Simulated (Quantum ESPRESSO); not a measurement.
Field gradients of Cs2YTlF6 from a PBE PAW density (pw.x of a modified build of Quantum ESPRESSO, JTH datasets) with the all-electron reconstruction of Petrilli and co-workers, 22.5 Ha, k-mesh 4×4×4 through Γ:

```
CELL_PARAMETERS angstrom
      0.00000     4.81253     4.81253
      4.81253     0.00000     4.81253
      4.81253     4.81253     0.00000
ATOMIC_POSITIONS crystal
  Cs 0.75000 0.75000 0.75000
  Cs 0.25000 0.25000 0.25000
  Y  0.00000 0.00000 0.00000
  Tl 0.50000 0.50000 0.50000
  F  0.77525 0.22475 0.22475
  F  0.22475 0.77525 0.77525
  F  0.22475 0.77525 0.22475
  F  0.77525 0.22475 0.77525
  F  0.22475 0.22475 0.77525
  F  0.77525 0.77525 0.22475
```
The cell comes from the Materials Project (a computed structure). It is Cs2YTlF6 in Fm-3m; whether this form has been observed was not checked. Stability against distortions was not tested. The run has no spin polarisation.

Vzz is the sum of three terms, each taken along its main axis: the smooth valence density, the ions (nucleus and frozen core) with the augmentation charges of all other spheres, and the all-electron minus smooth density in the atom's own sphere. The split hangs on the datasets.  Cores are frozen. Against all-electron runs on small test molecules, this scheme's |Vzz| missed by −6 to +4 % (−29 % in KF) on F.

| site | smooth valence density | ions and other spheres | own sphere | Vzz (a.u.) |
|---|---|---|---|---|
| F (atoms 5, 6, 7, 8, 9, 10) | -0.344 | 0.377 | [?] | [?] |

Q: Fill in the missing entries.

A: 
- F (atoms 5, 6, 7, 8, 9, 10), own sphere: 0.067
- F (atoms 5, 6, 7, 8, 9, 10), Vzz (a.u.): 0.101
